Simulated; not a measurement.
Unnamed-code run on ZnF₂ (Cmm2, 6 atoms in the cell): self-consistent single point.

Method: PBE, PAW files (plane waves; the unnamed code).

The change in words: lattice scaled by 0.98; kpoints.mp_grid.grid: 5 5 8 → 5 5 7. Reference geometry:
```yaml
crystal:
  lattice:
    - [4.67650, 0.00000, 0.00000]
    - [0.00000, 4.67650, 0.00000]
    - [0.00000, 0.00000, 3.11435]
  atoms:
    - { symbol: Zn, position: [0.00000, 0.00000, 0.01605] }
    - { symbol: Zn, position: [0.50000, 0.50000, 0.50000] }
    - { symbol: F, position: [0.30300, 0.30300, 0.00000] }
    - { symbol: F, position: [0.80300, 0.19700, 0.50000] }
    - { symbol: F, position: [0.19700, 0.80300, 0.50000] }
    - { symbol: F, position: [0.69700, 0.69700, 0.00000] }
```

Reference input (self-consistent single point, DFT, PBE, plane waves, PAW files): basis.ecutwfc = 30.9 Ry; kpoints.mp_grid.grid = 5 5 8; hamiltonian.xc = pbe; hamiltonian.pseudopotentials = {kind: paw} (the program's default PAW files); scf.occupations.method = fermi_dirac; scf.occupations.width = 0.0007 Ry. This run's input differs from it in these lines:

Input for the unnamed code:
```diff
@@ -2,5 +2,5 @@
   lattice:
-    - [4.676500, 0.000000, 0.000000]
-    - [0.000000, 4.676500, 0.000000]
-    - [0.000000, 0.000000, 3.114350]
+    - [4.582970, 0.000000, 0.000000]
+    - [0.000000, 4.582970, 0.000000]
+    - [0.000000, 0.000000, 3.052063]
   atoms:
@@ -16,3 +16,3 @@
   mp_grid:
-    grid: [5, 5, 8]
+    grid: [5, 5, 7]
 hamiltonian:
```

Output (repeated stretches shortened):

```
SCF iter   1: F=—  HF=-9880.156992 eV  |F-HF|=—  |Δ(HF+E_count)|=         —  Δρ=2.06e-1  dr2=1.64e1  ethr=3.10e-3  ⟨swp⟩=6.0  Hψ=5138  notcnv=0
all-band conjugate gradients solve this SCF's bands
preconditioner: auto → Resta (q_TF=auto, 2.635 Å⁻¹)
SCF iter   2: F=—  HF=-9874.433841 eV  |F-HF|=—  |Δ(HF+E_count)|=    5.72e0  Δρ=4.24e-2  dr2=9.57e-1  ethr=3.10e-3  ⟨swp⟩=3.0  Hψ=3220  notcnv=0  defer=64
   [... lines left out ...]
SCF iter   7: F=—  HF=-9873.750423 eV  |F-HF|=—  |Δ(HF+E_count)|=   6.51e-5  Δρ=6.36e-4  dr2=1.34e-4  ethr=3.43e-6  ⟨swp⟩=2.1  Hψ=2030  notcnv=0  defer=64
SCF iter   8: F=—  HF=-9873.750444 eV  |F-HF|=—  |Δ(HF+E_count)|=   2.17e-5  Δρ=1.01e-4  dr2=4.02e-6  ethr=2.57e-7  ⟨swp⟩=2.0  Hψ=2020  notcnv=0  defer=64
SCF iter   9: F=—  HF=-9873.750482 eV  |F-HF|=—  |Δ(HF+E_count)|=   3.75e-5  Δρ=3.69e-5  dr2=4.34e-7  ethr=7.73e-9  ⟨swp⟩=2.0  Hψ=1878  notcnv=0  defer=64
SCF iter  10: F=-9873.750482 eV  HF=-9873.750482 eV  |F-HF|=2.55e-8  |Δ(HF+E_count)|=   1.91e-7  Δρ=8.81e-6  dr2=3.06e-8  ethr=1.92e-10  ⟨swp⟩=11.5  Hψ=5961  notcnv=0
SCF 1 converged in 10 iterations: F = -9873.750482 eV  dr2 = 3.06e-8
Free energy (F): -9873.750482 eV
Internal energy: -9873.750482 eV  (E = F + TS)
E sigma→0 (E₀):  -9873.750482 eV
Fermi energy:    6.892268 eV
--- Forces (eV/Å), atoms counted from 1 ---
  atom   1  Zn    -0.00000000    -0.00000000    -0.58242259
  atom   2  Zn     0.00000000     0.00000000     0.00678246
  atom   3  F     -0.10697705    -0.10697705    -0.01867786
  atom   4  F     -0.13089109     0.13089109     0.30649707
  atom   5  F      0.13089109    -0.13089109     0.30649707
  atom   6  F      0.10697705     0.10697705    -0.01867786
--- Stress (GPa, compression-positive) ---
       17.321305      -0.144819       0.000000
       -0.144819      17.321305       0.000000
        0.000000       0.000000      20.291540
  P = ⅓ Tr σ = 18.3114 GPa (183.114 kbar)
  The stress holds the Pulay correction. Without it, at fixed plane waves, as pw.x and ABINIT print it: P = 17.7314 GPa
```

The run converged in 10 iterations. Against the reference run the free energy rises by 54.9 meV/atom, the pressure goes from 8.58 to 18.31 GPa, the largest force goes from 0.449 to 0.582 eV/Å and the gap on the mesh goes from 3.603 to 3.718 eV.

The starting cell has typed, rounded lattice constants, without a prior relaxation at this level. Its lattice was rescaled by up to half a per cent. One atom was moved a little off its site on purpose. For this run, on top of that: lattice scaled by 0.98. With a pressure of about 18 GPa the cell is away from its equilibrium volume at this level. The unnamed code's pressure includes its estimate of the finite-basis (Pulay) stress. Without the estimate this run gives 17.73 GPa.
